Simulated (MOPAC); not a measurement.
Input file for MOPAC: PM3 on NaH, a point of a bond scan (R = 3.293 Å).

```
PM3 1SCF PRECISE CHARGE=0 THREADS=1
HNa

Na    -0.00000000 1    -0.00000000 1    -0.15682912 1
H      0.00000000 1     0.00000000 1     3.13658236 1
```

The log:

```
*******************************************************************************
 **                                                                           **
 **                              MOPAC v23.2.5                                **
 **                                                                           **
 *******************************************************************************
 ** MOPAC's Digital Object Identifier: https://doi.org/10.5281/zenodo.6511958 **
 **                                                                           **
 ** Please cite the open-source release paper for use of this MOPAC version:  **
 ** J. E. Moussa and J. J. P. Stewart (2026)                                  **
 ** MOPAC: An open-source semiempirical molecular orbital program             **
 ** J. Open Source Softw., 11(119), 8025, https://doi.org/10.21105/joss.08025 **
 *******************************************************************************

                              PM3 CALCULATION RESULTS

 *******************************************************************************
 *  PM3        - The PM3 Hamiltonian to be used
 *
 *
 *
 *                 CHARGE ON SYSTEM = 0
 *
 *
 *
 *  PRECISE    - TIGHTER CRITERIA TO BE USED
 *  1SCF       - DO 1 SCF AND THEN STOP
 *  THREADS=1  - MULTI-THREADING NOT USED
 *  T=         - A TIME OF 172800.0 SECONDS REQUESTED
 *  DUMP=N     - RESTART FILE WRITTEN EVERY 7200.0 SECONDS REQUESTED
 *******************************************************************************
PM3 1SCF PRECISE CHARGE=0 THREADS=1
 HNa

   ATOM   CHEMICAL          X               Y               Z
  NUMBER   SYMBOL      (ANGSTROMS)     (ANGSTROMS)     (ANGSTROMS)

     1      Na         -0.00000000  *  -0.00000000  *  -0.15682912  *
     2       H          0.00000000  *   0.00000000  *   3.13658236  *



          CARTESIAN COORDINATES

    NO.       ATOM           X           Y           Z

     1        Na         -0.0000     -0.0000     -0.1568
     2         H          0.0000      0.0000      3.1366

  H: (PM3): J. J. P. STEWART, J. COMP. CHEM. 10, 209 (1989).
 Na: (PM3): J. J. P. STEWART, J. MOL. MOD., 10, 155-164 (2004)

           Empirical Formula: H Na  =     2 atoms



      MOLECULAR POINT GROUP   :   C*v


      RHF CALCULATION, NO. OF DOUBLY OCCUPIED LEVELS = 1


 -------------------------------------------------------------------------------
 PM3 1SCF PRECISE CHARGE=0 THREADS=1
 HNa



     1SCF WAS SPECIFIED, SO BFGS WAS NOT USED
     SCF FIELD WAS ACHIEVED


                              PM3 CALCULATION
                                                       MOPAC v23.2.5 Linux




          FINAL HEAT OF FORMATION =         93.27167 KCAL/MOL =     390.24867 KJ/MOL


          COSMO AREA              =         99.92 SQUARE ANGSTROMS
          COSMO VOLUME            =         86.58 CUBIC ANGSTROMS

          IONIZATION POTENTIAL    =          5.915470 EV
          HOMO LUMO ENERGIES (EV) =         -5.915 -0.756
          NO. OF FILLED LEVELS    =          1
          MOLECULAR WEIGHT        =         23.9977         POINT GROUP:  C*v

          MOLECULAR DIMENSIONS (Angstroms)

            Atom       Atom       Distance
            H     2   Na     1     3.29341
            H     2   Na     1     0.00000
           Na     1    H     2     0.00000


          SCF CALCULATIONS        =          1





   ATOM   CHEMICAL          X               Y               Z
  NUMBER   SYMBOL      (ANGSTROMS)     (ANGSTROMS)     (ANGSTROMS)

     1      Na         -0.00000000  *  -0.00000000  *  -0.15682912  *
     2       H          0.00000000  *   0.00000000  *   3.13658236  *

                             CARTESIAN COORDINATES

   1   Na       -0.000000000    -0.000000000    -0.156829120
   2    H        0.000000000     0.000000000     3.136582360


           Empirical Formula: H Na  =     2 atoms



      MOLECULAR POINT GROUP   :   C*v


                  EIGENVALUES
  -5.91547  -0.75635  -0.75635   1.29625   2.15910


              NET ATOMIC CHARGES AND DIPOLE CONTRIBUTIONS

  ATOM NO.   TYPE          CHARGE      No. of ELECS.   s-Pop       p-Pop
    1         Na           0.444402        0.5556     0.00267     0.55293
    2          H          -0.444402        1.4444     1.44440
 DIPOLE           X         Y         Z       TOTAL
 POINT-CHG.     0.000     0.000    -7.030     7.030
 HYBRID         0.000     0.000    -0.081     0.081
 SUM            0.000     0.000    -7.111     7.111


          ATOMIC ORBITAL ELECTRON POPULATIONS

     Atom    s        px        py        pz
    1 Na   0.00267   0.00000   0.00000   0.55293
    2  H   1.44440

 **********************
 *                    *
 * JOB ENDED NORMALLY *
 *                    *
 **********************




 == MOPAC DONE ==
```

The run finished.

Cost: roughly 0.020 core-seconds.
